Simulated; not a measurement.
Related cells compared by their band gap.

Cell A: SiO2 (quartz, P3₂21), 72 atoms in the cell, the relaxed perfect crystal repeated, atoms not moved again, k-point mesh 3×3×2 on the run's own vectors.

Cell B: a supercell of 72 sites of SiO2 (quartz, P3₂21) with one empty O site amid 2 Si; spin state with PBE: run without spin, k-point mesh 3×3×2.
```
CELL_PARAMETERS angstrom
     10.04380     0.00000     0.00000
     -5.02190     8.69818     0.00000
      0.00000     0.00000    11.02007
ATOMIC_POSITIONS crystal
  Si 0.02951 0.27795 0.18304
  Si 0.25994 0.25974 0.00175
  Si 0.23973 0.98774 0.33110
  O  0.13644 0.22207 0.11078
  O  0.27897 0.39253 0.40864
  O  0.37437 0.07973 0.23099
  O  0.21039 0.10329 0.41378
  O  0.42046 0.28551 0.05903
  Si 0.00008 0.24353 0.66530
  Si 0.25786 0.25374 0.49625
  Si 0.22865 0.99727 0.83425
  O  0.08743 0.38167 0.76348
  O  0.12291 0.21087 0.59556
  O  0.29314 0.41675 0.93366
  O  0.35853 0.08281 0.72961
  O  0.19219 0.11878 0.90383
  O  0.41850 0.30474 0.56810
  Si 0.99651 0.73593 0.16465
  Si 0.26220 0.76421 0.99985
  Si 0.22208 0.48141 0.31531
  O  0.07811 0.87351 0.26360
  O  0.12533 0.70585 0.10073
  O  0.29139 0.89038 0.41700
  O  0.37265 0.59608 0.23323
  O  0.17983 0.58961 0.40106
  O  0.42318 0.80362 0.06474
  Si 0.99865 0.73289 0.66472
  Si 0.25183 0.73721 0.49376
  Si 0.24424 0.50309 0.83345
  O  0.07279 0.86447 0.76988
  O  0.12826 0.70387 0.60172
  O  0.29001 0.92064 0.93379
  O  0.38543 0.58748 0.73791
  O  0.21155 0.62842 0.89970
  O  0.41320 0.77215 0.55644
  Si 0.50093 0.23831 0.16602
  Si 0.77422 0.27153 0.00848
  Si 0.75089 0.01306 0.33700
  O  0.57484 0.37558 0.26666
  O  0.63571 0.21362 0.10758
  O  0.78376 0.41504 0.43435
  O  0.90478 0.12736 0.25998
  O  0.69302 0.11790 0.40652
  O  0.93417 0.31650 0.08018
  Si 0.49211 0.24092 0.66889
  Si 0.75123 0.25838 0.50329
  Si 0.74141 0.00504 0.83372
  O  0.57709 0.36789 0.77497
  O  0.61653 0.20574 0.60436
  O  0.79910 0.42476 0.93774
  O  0.87883 0.08613 0.73428
  O  0.72399 0.13560 0.90777
  O  0.91113 0.29278 0.56735
  Si 0.50515 0.74675 0.16342
  Si 0.75664 0.75652 0.99640
  Si 0.73384 0.49961 0.33274
  O  0.60921 0.88985 0.25372
  O  0.61743 0.69750 0.09462
  O  0.79845 0.92331 0.43540
  O  0.87125 0.57823 0.23218
  O  0.70498 0.62863 0.39719
  O  0.91388 0.78822 0.06359
  Si 0.50474 0.74311 0.66594
  Si 0.76510 0.76396 0.49936
  Si 0.73953 0.49707 0.83287
  O  0.58266 0.88790 0.76134
  O  0.63682 0.71546 0.60587
  O  0.78711 0.91456 0.93244
  O  0.86917 0.57245 0.72640
  O  0.70826 0.62619 0.89264
  O  0.92345 0.78930 0.56017
```

Cell C: a supercell of 72 sites of GeO2 (quartz type, P3₂21) with one empty O site amid 2 Ge; spin state with PBE: run without spin, k-point mesh 3×3×2.
```
CELL_PARAMETERS angstrom
     10.18464     0.00000     0.00000
     -5.09232     8.82016     0.00000
      0.00000     0.00000    11.53685
ATOMIC_POSITIONS crystal
  Ge 0.23753 0.26395 0.26590
  Ge 0.22240 0.00277 0.08982
  Ge 0.02021 0.23195 0.40202
  O  0.29394 0.44668 0.20636
  O  0.04972 0.35400 0.03582
  O  0.17772 0.13892 0.14306
  O  0.41695 0.29334 0.31240
  O  0.34638 0.04295 0.46656
  Ge 0.27136 0.27106 0.74933
  Ge 0.22444 0.99371 0.58776
  Ge 0.00038 0.22987 0.91596
  O  0.14866 0.19909 0.87054
  O  0.30241 0.45006 0.70425
  O  0.06302 0.34810 0.52873
  O  0.19923 0.14775 0.62752
  O  0.44893 0.29913 0.79500
  O  0.34517 0.05482 0.96801
  Ge 0.27251 0.77316 0.25016
  Ge 0.22782 0.50102 0.08422
  Ge 0.99888 0.72528 0.41673
  O  0.14828 0.69673 0.37071
  O  0.30018 0.95191 0.20740
  O  0.04837 0.84990 0.03949
  O  0.20051 0.65238 0.12787
  O  0.45121 0.80237 0.29470
  O  0.36027 0.55475 0.46365
  Ge 0.27154 0.76771 0.75172
  Ge 0.23298 0.50138 0.58179
  Ge 0.00195 0.72823 0.91799
  O  0.14939 0.69576 0.87293
  O  0.29844 0.94641 0.70887
  O  0.04664 0.84624 0.53940
  O  0.19937 0.64740 0.62876
  O  0.45044 0.79736 0.79514
  O  0.35496 0.54980 0.96551
  Ge 0.76715 0.27255 0.24983
  Ge 0.72870 0.00262 0.08249
  Ge 0.49001 0.22360 0.41953
  O  0.63557 0.19513 0.36523
  O  0.79424 0.45098 0.20615
  O  0.55049 0.35252 0.03621
  O  0.69822 0.15109 0.12734
  O  0.94560 0.30485 0.29563
  O  0.87187 0.05393 0.45597
  Ge 0.77114 0.27002 0.74803
  Ge 0.74599 0.00765 0.57606
  Ge 0.49836 0.22698 0.91682
  O  0.64269 0.19197 0.86636
  O  0.79993 0.44897 0.70441
  O  0.54799 0.34730 0.54056
  O  0.71182 0.15372 0.62267
  O  0.95012 0.30271 0.79523
  O  0.85104 0.05163 0.96124
  Ge 0.77624 0.77547 0.24742
  Ge 0.72810 0.50201 0.08176
  Ge 0.50654 0.73218 0.41434
  O  0.65187 0.69862 0.36690
  O  0.80356 0.95385 0.20342
  O  0.55098 0.85267 0.03684
  O  0.70343 0.65473 0.12533
  O  0.95394 0.80570 0.29703
  O  0.84835 0.54724 0.46126
  Ge 0.77611 0.77408 0.74843
  Ge 0.72655 0.49819 0.58332
  Ge 0.50239 0.72765 0.91727
  O  0.65354 0.70263 0.86998
  O  0.81153 0.95362 0.69982
  O  0.56512 0.86094 0.53163
  O  0.69957 0.64886 0.62875
  O  0.95316 0.80080 0.79581
  O  0.85293 0.54904 0.96248
```

Plane-wave PAW calculations with the program, its default PAW set, cutoff 420 eV, 500 eV for r2SCAN. The structures are at rest with PBE, within the held lattices; other levels are single points on them. HSE06 runs on coarser k-point meshes, which give the PBE gaps of the finer ones within 0.03 eV. Neutral cells; Fermi-Dirac smearing of at most 0.05 eV in the solids, energies taken to zero width. The lattices are those relaxed with PBE, so at other levels the solids can be strained, which adds to the spread. Larger cells are relaxed from a start prepared with the learned potential CHGNet, on a coarser mesh till forces fall under 0.03 eV/Å, which some starts already meet. No structure search was made; lower ones may exist. No correction for cell size. Spin-orbit coupling is left out. A dispersion term ran beside these levels; it doesn't touch the electrons. Gaps are highest filled to lowest empty Kohn-Sham level on the run's k-point mesh, states of defects and surfaces included; edges off the mesh make the true gap smaller, and under 0.08 eV counts as none; a gap is called direct where the least direct separation is within 0.02 eV of it.

Problem. Predict the band gap (eV) of each cell with r2SCAN.

Solution. 
```json
[
 {"system": "A", "r2SCAN": "6.32"},
 {"system": "B", "r2SCAN": "5.89"},
 {"system": "C", "r2SCAN": "3.60"}
]
```

With r2SCAN the value is lowest for C and highest for A.

Problem. Does the picture change with the functional?

Solution. 
```json
[
 {"system": "A", "PBE": "5.68", "HSE06": "7.52"},
 {"system": "B", "PBE": "5.37", "HSE06": "6.82"},
 {"system": "C", "PBE": "3.06", "HSE06": "4.56"}
]
```

With PBE the value is lowest for C and highest for A. With HSE06 the value is lowest for C and highest for A.
